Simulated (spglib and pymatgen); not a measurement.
**CsYbF$_{3}$: a form to analyse**

```
CsYbF3
1.0
    4.50879     0.00000     0.00000
    0.00000     4.50879     0.00000
    0.00000     0.00000     4.50879
Cs Yb F
1 1 3
Direct
  0.00000   0.00000   0.00000
  0.50000   0.50000   0.50000
  0.00000   0.50000   0.50000
  0.50000   0.00000   0.50000
  0.50000   0.50000   0.00000
```

Task: Compute the reciprocal basis b1, b2, b3 (a_i·b_j = 2π δ_ij).

Result: rows in 1/Å:
```
1.3935  0.0000  0.0000
0.0000  1.3935  0.0000
0.0000  0.0000  1.3935
```

Zone volume 2.706 Å⁻³.

Task: How many irreducible k-points remain of a Γ-centred 6×6×6 mesh, with time reversal?

Result: 20 of 216.

Coordinates from mp-8398 of the Materials Project (computed, not measured). By spglib and pymatgen, symprec 0.01 Å.
